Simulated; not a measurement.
## SrAl2Pt3: optical spectrum from first principles: ground state and bands

DFT, PBE, plane-wave PAW, default files, scalar-relativistic, ground state.

The self-consistent density comes first; it also tells whether there is a gap, which decides the occupations and the need for a Drude term.

input.yaml

```yaml
crystal:
  lattice:
    - [5.6629, 0.0, 0.0]
    - [-2.83145, 4.9042152591, 0.0]
    - [0.0, 0.0, 3.8939]
  atoms:
    - { symbol: Pt, position: [0.0, 0.5, 0.5] }
    - { symbol: Pt, position: [0.5, 0.5, 0.5] }
    - { symbol: Pt, position: [0.5, 0.0, 0.5] }
    - { symbol: Sr, position: [0.0, 0.0, 0.0] }
    - { symbol: Al, position: [0.3333333333, 0.6666666667, 0.0] }
    - { symbol: Al, position: [0.6666666667, 0.3333333333, 0.0] }
kpoints:
  mp_grid: { grid: [5, 5, 6] }
  band_path:
    path:
      - [[0.0, 0.0, 0.0], [0.5, 0.0, 0.0], [0.33333333, 0.33333333, 0.0], [0.0, 0.0, 0.0], [0.0, 0.0, 0.5], [0.5, 0.0, 0.5], [0.33333333, 0.33333333, 0.5], [0.0, 0.0, 0.5]]
      - [[0.5, 0.0, 0.5], [0.5, 0.0, 0.0]]
      - [[0.33333333, 0.33333333, 0.0], [0.33333333, 0.33333333, 0.5]]
    npoints: 6
scf:
  occupations: { method: fermi_dirac, width: 0.05 }
  n_extra_bands: 10
hamiltonian:
  xc: pbe
  pseudopotentials: { kind: paw }
output:
  forces: true
  stress: true
  populations: true
  write_bands: true
  write_density: true
  write_potential: true
  elf: true
  volumetric_format: npy
```

Run with:

```console
$ dft run input.yaml --threads 4 --pin off --max-ram 8192MiB --backend cpu --events-out ev --progress --plain --runs-dir out
```

Q: Predict the electronic bands.

An even count of 70 valence electrons could fill 35 bands, but bands overlap in energy here, so the system is a metal.

Electrostatic potential energy in the ab plane at fractional z = 0.000, with atoms of Sr and Al within 0.2 Å of it. With pseudopotentials it is smooth inside the atoms' cores, unlike the true potential.

ELF in the ab plane at fractional z = 0.000, with atoms of Sr and Al within 0.2 Å of it. It is the smooth field of the valence electrons, not physical close to the nuclei.

Read-outs, printed or worked out from the files:

* volume: 108.1 Å³
* gap on the path: 0 eV

The electronic bands at the labelled points (eV, zero at the Fermi level; # counts the bands kept):

| point | #16 | #17 | #18 | #19 | #20 | #21 | #22 | #23 |
| --- | --- | --- | --- | --- | --- | --- | --- | --- |
| Γ | -2.06 | -0.24 | -0.12 | -0.12 | 0.41 | 1.48 | 1.48 | 2.81 |
| halfway | -2.17 | -1.76 | -1.03 | 0.77 | 1.27 | 1.73 | 2.09 | 2.54 |
| M | -2.19 | -2.00 | -1.53 | 0.92 | 1.98 | 2.00 | 2.25 | 4.00 |
| halfway | -2.40 | -2.28 | -1.50 | 1.11 | 1.82 | 2.23 | 2.27 | 3.86 |
| K | -2.76 | -2.76 | -1.52 | 1.51 | 1.51 | 2.19 | 2.97 | 2.97 |
| halfway | -2.24 | -1.95 | -1.19 | 0.91 | 1.48 | 1.56 | 2.47 | 2.49 |
| Γ | -2.06 | -0.24 | -0.12 | -0.12 | 0.41 | 1.48 | 1.48 | 2.81 |
| halfway | -2.03 | -1.88 | -0.23 | 0.20 | 0.20 | 0.59 | 0.59 | 4.09 |
| A | -1.94 | -1.77 | -1.77 | -1.52 | -0.23 | 0.32 | 0.32 | 3.33 |
| halfway | -2.21 | -2.11 | -1.74 | -1.55 | -1.02 | 0.70 | 1.09 | 4.07 |
| L | -2.71 | -2.49 | -2.04 | -1.79 | -0.49 | 1.31 | 1.33 | 3.49 |
| halfway | -2.67 | -2.29 | -2.05 | -1.85 | -0.55 | -0.20 | 2.84 | 3.75 |
| H | -2.45 | -2.36 | -2.03 | -2.03 | -0.95 | -0.57 | 3.98 | 3.98 |
| halfway | -2.38 | -2.14 | -1.74 | -1.34 | -0.91 | -0.07 | 1.85 | 3.91 |
| A | -1.94 | -1.77 | -1.77 | -1.52 | -0.23 | 0.32 | 0.32 | 3.33 |
| jump to L | -2.71 | -2.49 | -2.04 | -1.79 | -0.49 | 1.31 | 1.33 | 3.49 |
| halfway | -2.35 | -2.02 | -0.38 | -0.35 | 0.77 | 0.89 | 2.62 | 2.82 |
| M | -2.19 | -2.00 | -1.53 | 0.92 | 1.98 | 2.00 | 2.25 | 4.00 |
| jump to K | -2.76 | -2.76 | -1.52 | 1.51 | 1.51 | 2.19 | 2.97 | 2.97 |
| halfway | -2.55 | -2.55 | -1.35 | 0.35 | 0.35 | 2.01 | 2.33 | 2.33 |
| H | -2.45 | -2.36 | -2.03 | -2.03 | -0.95 | -0.57 | 3.98 | 3.98 |

Ten even steps from '_' (-82 eV) to '@' (17 eV), each cell a mean:
```
__--##@@@@@@@@@@@@@@@@@@@@##..__
==##@@@@@@@@@@@@@@@@@@@@@@##--..
%%@@@@@@@@%%%%%%%%@@@@@@@@%%####
@@@@@@@@%%%%%%%%%%@@@@@@@@@@@@@@
@@@@@@%%%%@@@@%%%%@@@@@@@@@@@@@@
@@@@@@%%%%@@%%%%@@@@@@@@@@@@@@@@
@@@@%%%%%%%%%%@@@@@@@@@@@@@@@@@@
@@@@@@%%%%%%@@@@@@@@@@%%%%%%@@@@
@@@@@@@@@@@@@@@@@@@@%%%%%%%%@@@@
@@@@@@@@@@@@@@@@@@%%%%@@%%%%@@@@
@@@@@@@@@@@@@@@@%%%%@@@@%%%%@@@@
@@@@@@@@@@@@@@@@%%%%%%%%%%@@@@@@
%%%%%%@@@@@@@@@@%%%%%%%%@@@@@@@@
++==**%%@@@@@@@@@@%%@@@@@@@@@@##
____==%%@@@@@@@@@@@@@@@@@@@@##--
____++%%@@@@@@@@@@@@@@@@@@%%==__
```

Ten even steps from '_' (0.03) to '@' (0.84), each cell a mean:
```
==@@##..__--==++++==::__::@@@@--
@@%%::__::==++++++==::__--@@@@@@
**::__::--==----==--..__::##@@@@
..__::--::______----..____::--::
..::==--________--==::..________
--==++::__..__--++==--::....::::
==++++..____::++++======----====
==++++--..--++++==++++----==++++
================++++--____--++++
------::----====++::______--++==
....____..::--==--__..____====--
__....____..--==..______::--::__
++####==____::==--..::----::__..
@@@@@@##..__--==++++++==::__::##
**##@@##....--==++++==::__::%%@@
__**@@++__..--======--....**@@==
```

Measured cost of this study's runs, whether or not they are used above (PBE, SrAl2Pt3, 6 atoms, k-mesh 5×5×6, cutoff 420 eV), all on 4 threads of Intel Xeon Platinum 8488C (Sapphire Rapids), shared host:

| run | dense mesh | wall time |
| --- | --- | --- |
| SCF and bands | – | 2.7 s |
| SCF and optical response | 6×6×6 | 4.5 min |

[Logs are printed without paths, hosts, clocks, repeated set-up lines and the standing remarks that a program may print on its own settings, such as how far it seeks lower states.]

[Hosts, paths, dates, database ids (printed as entryN), source tags and the programs' standing remarks are cut or masked in the printed files.]
